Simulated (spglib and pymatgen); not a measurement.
**Sr$_{2}$FeO$_{4}$ in I4/mmm**

Space group I4/mmm (No. 139); a = 3.8397 Å, b = 3.8397 Å, c = 12.3817 Å, α = 90.00°, β = 90.00°, γ = 90.00°

```json
[
 {"atom": "Sr", "site": "4e", "symmetry": "4mm", "x": "0.0000", "y": "0.0000", "z": "0.3577"},
 {"atom": "Fe", "site": "2a", "symmetry": "4/mmm", "x": "0.0000", "y": "0.0000", "z": "0.0000"},
 {"atom": "O", "site": "4e", "symmetry": "4mm", "x": "0.0000", "y": "0.0000", "z": "0.1554"},
 {"atom": "O", "site": "4c", "symmetry": "mmm.", "x": "0.0000", "y": "0.5000", "z": "0.0000"}
]
```

Question: How many optical modes are there at Γ, of which symmetry, and which show in IR and Raman spectra?

Answer: Point group 4/mmm, 7 atoms in the primitive cell, 21 modes. Γ = 2A1g + 2Eg + 4A2u + B2u + 5Eu. Acoustic: A2u + Eu. IR active: 3A2u + 4Eu. Raman active: 2A1g + 2Eg. Silent: B2u. (Labels as in phonopy's character tables, standard setting.)

The structure is the DFT-relaxed one (GGA, GGA+U or r2SCAN) of Materials Project entry mp-19102. Worked out with spglib and pymatgen to 0.01 Å.
